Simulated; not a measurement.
**GePt in Fm-3m**

Space group Fm-3m (No. 225); a = b = c = 5.2121 Å, α = β = γ = 90.00°

| atom | site | symmetry | x | y | z |
|---|---|---|---|---|---|
| Ge | 4a | m-3m | 0.0000 | 0.0000 | 0.0000 |
| Pt | 4b | m-3m | 0.5000 | 0.5000 | 0.5000 |

All Pt atoms are moved by 0.15 Å along [110], the rest is kept.

**Question.** Which space group has the crystal after this change?

**Answer.** Orthorhombic, point group mm2 (order 4, from 48), Pearson symbol oI4. Geometry alone; nothing is said of energy. Sites in one of the equivalent settings:

Space group Imm2 (No. 44); a = 3.6855 Å, b = 5.2121 Å, c = 3.6855 Å, α = 90.00°, β = 90.00°, γ = 90.00°

```csv
atom,site,symmetry,x,y,z
Ge,2a,mm2,0.0000,0.0000,0.0000
Pt,2b,mm2,0.0000,0.5000,0.0407
```

Relaxed structure: PBE, not spin-polarised, no dispersion term. This is a model phase: the elements were set into a structure type, and it need not exist. Worked out with spglib and pymatgen to 0.01 Å.
